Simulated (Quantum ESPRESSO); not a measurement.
Input and output of a self-consistent single point for the (110) slab of Na (cut from a parent of space group no. 229; 2 atoms in the cell) (Quantum ESPRESSO)

Method: PBE, GBRV 1.5 ultrasoft (PBE) pseudopotentials (plane waves; Quantum ESPRESSO 7.5).

This input was run:

```fortran
&CONTROL
   calculation = 'scf'
   prefix = 'na'
   outdir = './work'
   pseudo_dir = './'
   tprnfor = .true.
   tstress = .true.
/
&SYSTEM
   ibrav = 0
   nat = 2
   ntyp = 1
   ecutwfc = 40
   ecutrho = 200
   occupations = 'smearing'
   smearing = 'fd'
   degauss = 0.0073499
/
&ELECTRONS
   conv_thr = 1.0d-9
   mixing_beta = 0.3
/
ATOMIC_SPECIES
Na    22.9898  na_pbe_v1.5.uspp.F.UPF
ATOMIC_POSITIONS {crystal}
Na    1.000000000    0.500000000    0.411105000
Na    0.000000000    0.000000000    0.588895000
K_POINTS {automatic}
7 7 1  0 0 0
CELL_PARAMETERS {angstrom}
   3.707714727     0.000000060     0.000000000
  -4.943618875     3.495667178     0.000000000
   0.000000000     0.000000000    17.027281000
```

Output (repeated stretches shortened):

```
     Message from routine setup:
     using ibrav=0 with symmetry is DISCOURAGED, use correct ibrav instead
     G-vector sticks info
     --------------------
     sticks:   dense  smooth     PW     G-vecs:    dense   smooth      PW
     Sum         735     587    205                71087    50767   10019

     bravais-lattice index     =            0
     lattice parameter (alat)  =       7.0066  a.u.
     unit-cell volume          =    1489.2867 (a.u.)^3
     number of atoms/cell      =            2
     number of atomic types    =            1
     number of electrons       =        18.00
     number of Kohn-Sham states=           13
     kinetic-energy cutoff     =      40.0000  Ry
     charge density cutoff     =     200.0000  Ry
     scf convergence threshold =      1.0E-09
     mixing beta               =       0.3000
     number of iterations used =            8  plain     mixing
     Exchange-correlation=  SLA  PW   PBX  PBC
                           (   1   4   3   4   0   0   0)

     crystal axes: (cart. coord. in units of alat)
               a(1) = (   1.000000   0.000000   0.000000 )
               a(2) = (  -1.333333   0.942809   0.000000 )
               a(3) = (   0.000000   0.000000   4.592392 )

     reciprocal axes: (cart. coord. in units 2 pi/alat)
               b(1) = (  1.000000  1.414213 -0.000000 )
               b(2) = ( -0.000000  1.060660  0.000000 )
               b(3) = (  0.000000 -0.000000  0.217751 )

     ./na_pbe_v1.5.uspp.F.UPF
     Pseudo is Ultrasoft, Zval =  9.0
     Using radial grid of  819 points,  5 beta functions with:
     Q(r) pseudized with  8 coefficients,  rinner =    1.250   1.250   1.250
                                                       1.250   1.250

     atomic species   valence    mass     pseudopotential
     Na                9.00    22.98980     Na( 1.00)

      4 Sym. Ops., with inversion, found ( 2 have fractional translation)

   Cartesian axes

     site n.     atom                  positions (alat units)
         1        Na     tau(   1) = (   0.3333334   0.4714046   1.8879555  )
         2        Na     tau(   2) = (   0.0000000   0.0000000   2.7044369  )

     number of k points=    25  Fermi-Dirac smearing, width (Ry)=  0.0073
                       cart. coord. in units 2pi/alat
        k(    1) = (   0.0000000   0.0000000   0.0000000), wk =   0.0408163
        k(    2) = (  -0.0000000   0.1515229   0.0000000), wk =   0.0816327
        k(    3) = (  -0.0000000   0.3030457   0.0000000), wk =   0.0816327
   [... 22 lines left out ...]

     Dense  grid:    71087 G-vectors     FFT dimensions: (  32,  54, 150)

     Smooth grid:    50767 G-vectors     FFT dimensions: (  30,  48, 135)

     Initial potential from superposition of free atoms

     starting charge      17.9874, renormalised to      18.0000

     negative rho (up, down):  3.865E-04 0.000E+00

     Self-consistent Calculation

     iteration #  1     ecut=    40.00 Ry     beta= 0.30
     Davidson diagonalization with overlap
     ethr =  1.00E-02,  avg # of iterations =  7.7

     Threshold (ethr) on eigenvalues was too large:
     Diagonalizing with lowered threshold

     Davidson diagonalization with overlap
     ethr =  1.41E-04,  avg # of iterations =  5.2

     negative rho (up, down):  2.472E-04 0.000E+00

     total energy              =    -190.66479057 Ry
     estimated scf accuracy    <       0.02551358 Ry

     iteration #  2     ecut=    40.00 Ry     beta= 0.30
     Davidson diagonalization with overlap
     ethr =  1.42E-04,  avg # of iterations =  2.1

     negative rho (up, down):  1.311E-04 0.000E+00

     total energy              =    -190.66759522 Ry
     estimated scf accuracy    <       0.00136097 Ry

     iteration #  3     ecut=    40.00 Ry     beta= 0.30
     Davidson diagonalization with overlap
     ethr =  7.56E-06,  avg # of iterations =  4.9

     negative rho (up, down):  6.452E-05 0.000E+00

     total energy              =    -190.66779380 Ry
     estimated scf accuracy    <       0.00034068 Ry

   [... 5 blocks of this kind left out ...]

     iteration #  9     ecut=    40.00 Ry     beta= 0.30
     Davidson diagonalization with overlap
     ethr =  5.74E-12,  avg # of iterations =  3.8

     negative rho (up, down):  1.099E-06 0.000E+00

     total energy              =    -190.66783790 Ry
     estimated scf accuracy    <          2.6E-09 Ry

     iteration # 10     ecut=    40.00 Ry     beta= 0.30
     Davidson diagonalization with overlap
     ethr =  5.74E-12,  avg # of iterations =  2.0

     negative rho (up, down):  3.568E-07 0.000E+00

     End of self-consistent calculation

          k = 0.0000 0.0000 0.0000 (  6323 PWs)   bands (ev):

   -54.5401 -54.5394 -26.4739 -26.4598 -26.4482 -26.4443 -26.4443 -26.4434
    -3.9283  -2.3784  -0.5562   1.1305   1.4716

          k =-0.0000 0.1515 0.0000 (  6340 PWs)   bands (ev):

   -54.5399 -54.5393 -26.4730 -26.4606 -26.4502 -26.4479 -26.4457 -26.4439
    -3.6710  -2.1238  -0.3146   1.3780   1.7203

   [... 23 blocks of this kind left out ...]

     the Fermi energy is    -1.3625 ev

!    total energy              =    -190.66783787 Ry
     estimated scf accuracy    <          6.4E-11 Ry
     smearing contrib. (-TS)   =      -0.00273498 Ry
     internal energy E=F+TS    =    -190.66510289 Ry

     The total energy is F=E-TS. E is the sum of the following terms:
     one-electron contribution =    -399.41534927 Ry
     hartree contribution      =     198.40544920 Ry
     xc contribution           =     -28.56960202 Ry
     ewald contribution        =      38.91439921 Ry

     convergence has been achieved in  10 iterations

     Forces acting on atoms (cartesian axes, Ry/au):

     atom    1 type  1   force =     0.00000000    0.00000000    0.00229847
     atom    2 type  1   force =     0.00000000    0.00000000   -0.00229847

     Total force =     0.003251     Total SCF correction =     0.000002

          total   stress  (Ry/bohr**3)                   (kbar)     P=       -2.17
  -0.00001401  -0.00001086   0.00000000           -2.06       -1.60        0.00
  -0.00001086  -0.00002169   0.00000000           -1.60       -3.19        0.00
   0.00000000   0.00000000  -0.00000862            0.00        0.00       -1.27

   JOB DONE.
```

The run converged in 10 iterations.

The starting cell has typed, rounded lattice constants, without a prior relaxation at this level. The slab is cut from that crystal, and its faces are unrelaxed. Its lattice was rescaled by up to half a per cent.

Cost on one core of a shared machine: roughly 80 s.
